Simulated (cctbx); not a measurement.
# Occupancies in Co3MoS8

Cell a = 7.4300 Å, b = 7.4300 Å, c = 18.4660 Å, α = 90.00°, β = 90.00°, γ = 120.00°; space group R-3m (no. 166); nominal formula Co3MoS8.

The data are simulated with cctbx, not measured: Mo Kα, λ = 0.71073 Å, to d = 0.65 Å, 70 % of the full sphere, strongest reflection 70000 counts, noise from counting, a 3 % proportional error and a noise floor of 8 counts (s.d.); no absorption, and some extinction, which the refinements don't model.

With every site full:

```text
Rint 0.027, 454 unique reflections to 0.65 A
cycle     R1     wR2    GooF  max shift (A)
   1  0.1954  0.4671  16.023   0.00150
   2  0.0312  0.0844   2.896   0.00003
final R1 0.0312 wR2 0.0844 GooF 2.896  parameters 15  data/parameter 30.3
atom        x        y        z      Ueq    occ   su(xyz)  su(Uiso or U11)
Mo1    0.00000  0.00000  0.00000   0.0207  1.000  0.00000  0.0003
Co2    0.50000  0.00000  0.00000   0.0104  1.000  0.00000  0.0002
S1     0.49360  0.98719  0.27030   0.0276  1.000  0.00016  0.0004
S2     0.00000  0.00000  0.26515   0.0206  1.000  0.00008  0.0004
difference map: max 1.50 min -1.22 rms 0.16
Q1    0.0000  0.5000  0.0000    9    1.53  0.00 A from Co2
Q2    0.0000  0.0000  0.0000    3    1.46  0.00 A from Mo1
Q3    0.0290  0.0580  0.3687   18    0.40  1.89 A from Co2
Q4    0.0796  0.5398  0.3692   18    0.36  1.74 A from S2
Q5    0.0089  0.5044  0.2736   18    0.36  0.07 A from S1
Q6    0.0297  0.5148  0.0676   18    0.32  1.26 A from Co2
```

With the occupancies of the suspect sites free, each still typed as its main element:

```text
Rint 0.027, 454 unique reflections to 0.65 A
cycle     R1     wR2    GooF  max shift (A)
   1  0.2290  0.4890  16.812   0.00031
  11  0.0162  0.0326   1.122   0.00000
final R1 0.0163 wR2 0.0326 GooF 1.120  parameters 17  data/parameter 26.7
atom        x        y        z      Ueq    occ   su(xyz)  su(Uiso or U11)
Mo1    0.00000  0.00000  0.00000   0.0193  0.955  0.00000  0.0001
Co2    0.50000  0.00000  0.00000   0.0127  1.038  0.00000  0.0001
S1     0.49357  0.98714  0.27034   0.0281  1.000  0.00006  0.0002
S2     0.00000  0.00000  0.26515   0.0214  1.000  0.00003  0.0002
su of occupancy Mo1: 0.002
su of occupancy Co2: 0.002
difference map: max 0.33 min -0.51 rms 0.12
Q1    0.0454  0.5227  0.6375   18    0.35  1.74 A from S1
Q2    0.0748  0.5374  0.3684   18    0.33  1.77 A from S2
Q3    0.0000  0.0000  0.6348    6    0.31  1.85 A from S2
Q4    0.0866  0.1732  0.7785   18    0.31  1.38 A from S2
Q5    0.0841  0.5420  0.7889   18    0.28  1.26 A from S1
Q6    0.0485  0.0971  0.2067   18    0.28  1.25 A from S2
```

**Question.** What is the disorder?

X-rays count electrons. Mo1 refines to 0.955(0.002), or 40.1 electrons; the site truly holds 0.8 Mo and 0.2 Co, 39.0 electrons, which is 0.929 of Mo; Co2 refines to 1.038(0.002), or 28.0 electrons; the site truly holds 0.9333 Co and 0.0667 Mo, 28.0 electrons, which is 1.037 of Co. A value under 1 can't tell vacancies from a lighter guest, and one over 1 needs a heavier guest; chemistry or a second radiation must settle which. Occupancy correlates with U and the scale, and the two elements' form factors differ in shape, so the match is approximate.

Freeing them takes R1 from 0.0312 to 0.0163 and GooF from 2.90 to 1.12.

This is a model crystal, built by substitution and not relaxed, with assumed displacement parameters.

Run times and hardware (cctbx, Co3MoS8), all on 1 thread of Arm Neoverse V2, shared host:

| run | wall time |
| --- | --- |
| refinement (altered settings) | 0.46 s |
| refinement | 0.94 s |

[Middle refinement cycles are left out of these outputs.]

[Logs are printed without paths, hosts, clocks, repeated set-up lines and the standing remarks that a program may print on its own settings, such as how far it seeks lower states.]
